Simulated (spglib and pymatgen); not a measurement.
```cif
data_Al3Ce6Fe9
_chemical_formula_sum 'Ce6 Al3 Fe9'
_space_group_name_H-M_alt 'R-3m :H'
_space_group_IT_number 166
_space_group_name_Hall '-R 3 2"'
_cell_length_a 5.28916
_cell_length_b 5.28916
_cell_length_c 12.89217
_cell_angle_alpha 90.000
_cell_angle_beta 90.000
_cell_angle_gamma 120.000
loop_
_atom_site_label
_atom_site_type_symbol
_atom_site_symmetry_multiplicity
_atom_site_Wyckoff_symbol
_atom_site_fract_x
_atom_site_fract_y
_atom_site_fract_z
_atom_site_occupancy
Ce1 Ce 6 c 0.00000 0.00000 0.38291 1
Al1 Al 3 a 0.00000 0.00000 0.00000 1
Fe1 Fe 9 d 0.50000 0.50000 0.50000 1
```

Task: How many optical modes are there at Γ, of which symmetry, and which show in IR and Raman spectra?

Result: Point group -3m, 6 atoms in the primitive cell, 18 modes. Γ = A1g + Eg + A1u + 4A2u + 5Eu. Acoustic: A2u + Eu. IR active: 3A2u + 4Eu. Raman active: A1g + Eg. Silent: A1u. (Labels as in phonopy's character tables, standard setting.)

Task: Which tensor components does the point group allow?

Result: 
* **Point group**: -3m
* **Centre of inversion**: yes
* **Chiral (Sohncke) group**: no
* **Spontaneous polarisation**: forbidden
* **Dielectric tensor**: 2 independent; non-zero ε11, ε22, ε33
* **Piezoelectric tensor**: all zero
* **Elastic tensor**: 6 independent; non-zero C11, C12, C13, C14, C22, C23, C24, C33, C44, C55, C56, C66

(Cartesian frame: a along x, b in the xy plane; Voigt indices.)

Coordinates from mp-1226839 of the Materials Project (computed, not measured). Worked out with spglib and pymatgen to 0.01 Å.
